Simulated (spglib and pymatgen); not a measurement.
This cell was written in a non-standard basis with a shifted origin.

```cif
data_Cl12Cs4Li2Sc2
_chemical_formula_sum 'Cl12 Cs4 Li2 Sc2'
_space_group_name_H-M_alt 'P 1'
_space_group_IT_number 1
_cell_length_a 12.89374
_cell_length_b 24.68605
_cell_length_c 24.68604
_cell_angle_alpha 17.372
_cell_angle_beta 16.806
_cell_angle_gamma 29.546
loop_
_space_group_symop_operation_xyz
  'x, y, z'
loop_
_atom_site_label
_atom_site_type_symbol
_atom_site_fract_x
_atom_site_fract_y
_atom_site_fract_z
_atom_site_occupancy
Cl1 Cl 0.68240 0.14785 0.72081 1
Cl2 Cl 0.90664 0.37209 0.25983 1
Cl3 Cl 0.68240 0.60883 0.25983 1
Cl4 Cl 0.51313 0.95951 0.24076 1
Cl5 Cl 0.11406 0.04049 0.24076 1
Cl6 Cl 0.55302 0.47945 0.20087 1
Cl7 Cl 0.55302 0.95951 0.72081 1
Cl8 Cl 0.76044 0.14785 0.18179 1
Cl9 Cl 0.98468 0.37209 0.72081 1
Cl10 Cl 0.11406 0.56044 0.72081 1
Cl11 Cl 0.98468 0.91111 0.18179 1
Cl12 Cl 0.15395 0.56044 0.20087 1
Cs1 Cs 0.12258 0.04902 0.72081 1
Cs2 Cs 0.95970 0.88614 0.72081 1
Cs3 Cs 0.70737 0.63381 0.72081 1
Cs4 Cs 0.54449 0.47093 0.72081 1
Li1 Li 0.42230 0.34873 0.72081 1
Li2 Li 0.24478 0.17121 0.72081 1
Sc1 Sc 0.83354 0.75997 0.72081 1
Sc2 Sc 0.33354 0.25997 0.72081 1
```

**Question.** What is the symmetry of this crystal? Give space group, standard cell and sites.

**Answer.** Trigonal, point group -3m, Pearson symbol hR20; the primitive cell holds 20 atoms. Sites, in one of the equivalent choices of origin:

Space group R-3m, hexagonal axes (No. 166); a = 7.456 Å, b = 7.456 Å, c = 36.462 Å, α = 90.00°, β = 90.00°, γ = 120.00°

```tsv
atom	site	symmetry	x	y	z
Cs	6c	3m	0.0000	0.0000	0.1262
Cs	6c	3m	0.0000	0.0000	0.2890
Li	6c	3m	0.0000	0.0000	0.4112
Sc	3a	-3m	0.0000	0.0000	0.0000
Sc	3b	-3m	0.0000	0.0000	0.5000
Cl	18h	.m	0.0260	0.5130	0.1251
Cl	18h	.m	0.1600	0.3200	0.0395
```

Coordinates from mp-1189625 of the Materials Project (computed, not measured). Worked out with spglib and pymatgen to 0.01 Å.
